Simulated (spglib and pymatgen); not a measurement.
Space group P-62m (No. 189); a = b = 7.732 Å, c = 3.848 Å, α = β = 90.00°, γ = 120.00°

| atom | site | symmetry | x | y | z |
|---|---|---|---|---|---|
| Sc | 3g | m2m | 0.7637 | 0.7637 | 0.5000 |
| Sc | 3f | m2m | 0.0000 | 0.6100 | 0.0000 |
| Fe | 1a | -62m | 0.0000 | 0.0000 | 0.0000 |
| Te | 2d | -6.. | 0.3333 | 0.6667 | 0.5000 |

The cell is strained by -3 % along [001]; perpendicular directions and fractional coordinates are kept.

Q: What space group results, and how do the sites split?

A: Hexagonal, point group -6m2 (order 12, from 12), Pearson symbol hP9. (No energy is implied.) Sites in one of the equivalent settings:

Space group P-62m (No. 189); a = 7.7316 Å, b = 7.7316 Å, c = 3.7327 Å, α = 90.00°, β = 90.00°, γ = 120.00°

```
atom  site  symmetry       x       y       z
----  ----  --------  ------  ------  ------
Sc      3g       m2m  0.7637  0.7637  0.5000
Sc      3f       m2m  0.0000  0.6100  0.0000
Fe      1a      -62m  0.0000  0.0000  0.0000
Te      2d      -6..  0.3333  0.6667  0.5000
```

Coordinates from mp-10445 of the Materials Project (computed, not measured). By spglib and pymatgen, symprec 0.01 Å.
